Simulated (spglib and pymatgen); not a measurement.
## Ti3In in I4/mmm

Space group I4/mmm (No. 139); a = b = 4.089 Å, c = 8.735 Å, α = β = γ = 90.00°

| atom | site | symmetry | x | y | z |
|---|---|---|---|---|---|
| Ti | 4d | -4m2 | 0.0000 | 0.5000 | 0.2500 |
| Ti | 2b | 4/mmm | 0.0000 | 0.0000 | 0.5000 |
| In | 2a | 4/mmm | 0.0000 | 0.0000 | 0.0000 |

All Ti atoms are moved by 0.15 Å along [111], the rest is kept.

Task: What space group results, and how do the sites split?

Result: Monoclinic, point group m (order 2, from 16), Pearson symbol mS8. Geometry alone; nothing is said of energy. Sites in one of the equivalent settings:

Space group Cm (No. 8); a = b = 5.782 Å, c = 5.238 Å, α = γ = 90.00°, β = 123.50°

| atom | site | symmetry | x | y | z |
|---|---|---|---|---|---|
| Ti | 4b | 1 | 0.0000 | 0.2500 | 0.4714 |
| Ti | 2a | m | 0.0000 | 0.5000 | 0.9714 |
| In | 2a | m | 0.0000 | 0.0000 | 0.0000 |

The structure is the DFT-relaxed one (GGA, GGA+U or r2SCAN) of Materials Project entry mp-1187541. Analysis: spglib and pymatgen, 0.01 Å.
